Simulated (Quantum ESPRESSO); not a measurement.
# Habitual settings against a tight run: SrMg2 (P1, 6 atoms in the cell)

Self-consistent single point.

```
SrMg2
1.0
    3.17915     1.83548     5.37746
   -3.17915     1.83548     5.37746
    0.00000    -3.67097     5.37746
Sr Mg
2 4
Direct
  0.12378   0.12105   0.12876
  0.87400   0.87736   0.87519
  0.00609   0.50182   0.48999
  0.49472   0.00481   0.50177
  0.50621   0.49482   0.00055
  0.49520   0.50013   0.50373
```

Method: LDA (PZ), GBRV 1.5 ultrasoft (LDA) pseudopotentials (plane waves; Quantum ESPRESSO).

Base settings: ecutwfc = 40 Ry; ecutrho = 200 Ry; occupations = smearing; smearing = methfessel-paxton; degauss = 0.0147 Ry; potentials = {Sr: sr_lda_v1.uspp.F.UPF, Mg: mg_lda_v1.4.uspp.F.UPF}; K_POINTS = automatic 3 3 3 0 0 0; conv_thr = 1e-09 Ry.

Tight run (finer mesh or higher cutoff; not a proven limit): ecutwfc: 40 Ry → 56 Ry; ecutrho: 200 Ry → 280 Ry; conv_thr: 1e-09 Ry → 7.3e-11 Ry; K_POINTS: automatic 3 3 3 0 0 0 → automatic 5 5 5 0 0 0. It gave Fermi level (on the code's own zero) 5.36 eV; pressure -1.90 GPa; largest force (vector length) 0.131 eV/Å.

Quick runs, as changes from the base:
- A: the base itself
- B: ecutwfc: 40 Ry → 28 Ry; ecutrho: 200 Ry → 140 Ry; smearing: methfessel-paxton → fermi-dirac; degauss: 0.0147 Ry → 0.019992 Ry; conv_thr: 1e-09 Ry → 7.3e-05 Ry; K_POINTS: automatic 3 3 3 0 0 0 → automatic 4 4 4 0 0 0
- C: smearing: methfessel-paxton → fermi-dirac; degauss: 0.0147 Ry → 0.0099958 Ry; K_POINTS: automatic 3 3 3 0 0 0 → automatic 4 4 4 1 1 1
- D: ecutwfc: 40 Ry → 20 Ry; ecutrho: 200 Ry → 100 Ry; smearing: methfessel-paxton → marzari-vanderbilt; degauss: 0.0147 Ry → 0.0099958 Ry; conv_thr: 1e-09 Ry → 7.3e-06 Ry; K_POINTS: automatic 3 3 3 0 0 0 → automatic 2 2 2 0 0 0

Energies are extrapolated to zero smearing width, which holds to low order in the width alone (under cold and Methfessel-Paxton smearing the free energy itself is taken).

Dashes: time of D, under 30 s.

The count of work is k-points × plane waves × bands × iterations; it is no time. Core times come from one kind of shared machine and are given to one figure; runs under 30 s give none.

The starting cell comes from a database of computed structures (which also holds hypothetical and non-ambient phases and stackings), without a prior relaxation at this level. Its atoms were displaced at random from the sites of space group no. 166.

```csv
run,energy less tight (meV/atom),pressure less tight (GPa),largest miss in a force vector (eV/Å),count of work / tight,core time / tight (rough)
A,-63.6,-0.09,0.038,0.11,0.1
B,204.3,-8.63,0.014,0.092,0.2
C,-12.3,0.07,0.018,0.28,0.4
D,4059.7,-96.36,0.026,0.015,–
```

Among the runs at the tight run's level, the energy misses run from 12.3 to 4059.7 meV/atom.

Left out of this page: 2 runs of the series outside the window shown, repeating another row's setting, or not comparable.
